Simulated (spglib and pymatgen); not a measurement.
# Ca₄In₃Au₁₀: a form to analyse

Data:

```yaml
crystal:
  lattice:
    - [6.94272, -5.04882, 0.00000]
    - [6.94272, 5.04882, 0.00000]
    - [0.00000, 0.00000, 10.19087]
  atoms:
    - { symbol: Ca, position: [0.69579, 0.69579, 0.00000] }
    - { symbol: Ca, position: [0.30421, 0.30421, 0.00000] }
    - { symbol: Ca, position: [0.80421, 0.80421, 0.50000] }
    - { symbol: Ca, position: [0.19579, 0.19579, 0.50000] }
    - { symbol: Ca, position: [0.19665, 0.80335, 0.29769] }
    - { symbol: Ca, position: [0.80335, 0.19665, 0.70231] }
    - { symbol: Ca, position: [0.30335, 0.69665, 0.79769] }
    - { symbol: Ca, position: [0.69665, 0.30335, 0.20231] }
    - { symbol: In, position: [0.98174, 0.51826, 0.25000] }
    - { symbol: In, position: [0.01826, 0.48174, 0.75000] }
    - { symbol: In, position: [0.51826, 0.98174, 0.75000] }
    - { symbol: In, position: [0.48174, 0.01826, 0.25000] }
    - { symbol: In, position: [0.00000, 0.00000, 0.00000] }
    - { symbol: In, position: [0.50000, 0.50000, 0.50000] }
    - { symbol: Au, position: [0.56389, 0.15245, 0.48356] }
    - { symbol: Au, position: [0.43611, 0.84755, 0.51644] }
    - { symbol: Au, position: [0.93611, 0.34755, 0.98356] }
    - { symbol: Au, position: [0.06389, 0.65245, 0.01644] }
    - { symbol: Au, position: [0.15245, 0.56389, 0.51644] }
    - { symbol: Au, position: [0.84755, 0.43611, 0.48356] }
    - { symbol: Au, position: [0.34755, 0.93611, 0.01644] }
    - { symbol: Au, position: [0.65245, 0.06389, 0.98356] }
    - { symbol: Au, position: [0.09898, 0.90102, 0.59635] }
    - { symbol: Au, position: [0.90102, 0.09898, 0.40365] }
    - { symbol: Au, position: [0.40102, 0.59898, 0.09635] }
    - { symbol: Au, position: [0.59898, 0.40102, 0.90365] }
    - { symbol: Au, position: [0.83196, 0.88292, 0.20681] }
    - { symbol: Au, position: [0.16804, 0.11708, 0.79319] }
    - { symbol: Au, position: [0.66804, 0.61708, 0.70681] }
    - { symbol: Au, position: [0.33196, 0.38292, 0.29319] }
    - { symbol: Au, position: [0.88292, 0.83196, 0.79319] }
    - { symbol: Au, position: [0.11708, 0.16804, 0.20681] }
    - { symbol: Au, position: [0.61708, 0.66804, 0.29319] }
    - { symbol: Au, position: [0.38292, 0.33196, 0.70681] }
```

Q: What is the symmetry of this crystal? Give space group, standard cell and sites.

A: Orthorhombic, point group mmm, Pearson symbol oS68; the primitive cell holds 34 atoms. Sites, in one of the equivalent choices of origin:

Space group Cmce (No. 64); a = 13.8854 Å, b = 10.0976 Å, c = 10.1909 Å, α = β = γ = 90.00°

| atom | site | symmetry | x | y | z |
|---|---|---|---|---|---|
| Ca | 8d | 2.. | 0.3042 | 0.0000 | 0.0000 |
| Ca | 8f | m.. | 0.0000 | 0.3034 | 0.2023 |
| In | 8e | .2. | 0.2500 | 0.2683 | 0.2500 |
| In | 4a | 2/m.. | 0.0000 | 0.0000 | 0.0000 |
| Au | 16g | 1 | 0.3582 | 0.2943 | 0.0164 |
| Au | 8f | m.. | 0.0000 | 0.0990 | 0.4036 |
| Au | 16g | 1 | 0.1426 | 0.0255 | 0.2068 |

Structure: Materials Project mp-645719, relaxed with DFT. By spglib and pymatgen, symprec 0.01 Å.
